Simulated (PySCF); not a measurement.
Gas-phase reaction: 5 C₃H₆ (propylene) + 3 HCHO (formaldehyde) → 3 CH₂CO (ketene) + 3 C₄H₁₀ (n-butane)

Computed with PySCF (xtb for GFN2) and rigid-rotor harmonic-oscillator thermochemistry at 1 bar. The comparison is the NASA 1993 polynomial table, which mixes measured and estimated data. S°(298 K) at PBE0/def2-TZVP differs from the NASA 1993 table for C₄H₁₀ (n-butane) (-9 J/mol/K); whether the harmonic model or the table's entry is off was not settled. † marks an energy on the PBE0/def2-TZVP geometry and frequencies; other levels use their own. CCSD(T) freezes the core. 6-31G* has spherical d functions here. All species are closed-shell singlets. B3LYP is the form with VWN-RPA correlation. CCSD(T) isn't extrapolated to the basis-set limit. The harmonic model lacks anharmonicity and excited electronic states, which grow with temperature; levels with a mode under 35 cm⁻¹ are left out. Internal rotation in C₃H₆ (propylene), C₄H₁₀ (n-butane) is treated as a harmonic vibration of one conformer, which makes the entropy rough. The table's entry may be an old estimate for CH₂CO (ketene) (not checked at source).

```csv
level,"ΔH°(298 K), kJ",minus table,"ΔG°(2500 K), kJ"
table,-293.3,-,448.7
B3LYP/6-31G*,-321.1,-27.8,496.8
BLYP/def2-TZVP†,-258.0,35.3,555.0
CCSD(T)/def2-SVP†,-302.2,-8.9,510.8
GFN2-xTB,-517.4,-224.1,321.3
PBE/def2-TZVP†,-347.7,-54.4,465.3
```
